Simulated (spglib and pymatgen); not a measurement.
```cif
data_F12K4Na2Pd2
_chemical_formula_sum 'K4 Na2 Pd2 F12'
_space_group_name_H-M_alt 'I4/mmm'
_space_group_IT_number 139
_space_group_name_Hall '-I 4 2'
_cell_length_a 5.99172
_cell_length_b 5.99172
_cell_length_c 8.91515
_cell_angle_alpha 90.000
_cell_angle_beta 90.000
_cell_angle_gamma 90.000
loop_
_atom_site_label
_atom_site_type_symbol
_atom_site_symmetry_multiplicity
_atom_site_Wyckoff_symbol
_atom_site_fract_x
_atom_site_fract_y
_atom_site_fract_z
_atom_site_occupancy
K1 K 4 d 0.00000 0.50000 0.25000 1
Na1 Na 2 b 0.00000 0.00000 0.50000 1
Pd1 Pd 2 a 0.00000 0.00000 0.00000 1
F1 F 8 h 0.23470 0.23470 0.00000 1
F2 F 4 e 0.00000 0.00000 0.24688 1
```

### Question
Describe the stacking of atomic layers parallel to (100) and the surface mesh of an ideal cut.

### Answer
Surface mesh 5.992 Å × 8.915 Å, angle 90.0°, area 53.42 Å². The stacking repeats (up to a lateral shift) every 2.996 Å. Layers (atoms within 0.1 Å grouped), per mesh:

```
layer  height (Å)        atoms  gap to next (Å)
-----  ----------  -----------  ---------------
1            0.00           F2             0.18
2            0.18           F2             1.41
3            1.59  F2 K2 Na Pd             1.41
```

Structure: Materials Project mp-1205681, relaxed with DFT. Analysis: spglib and pymatgen, 0.01 Å.
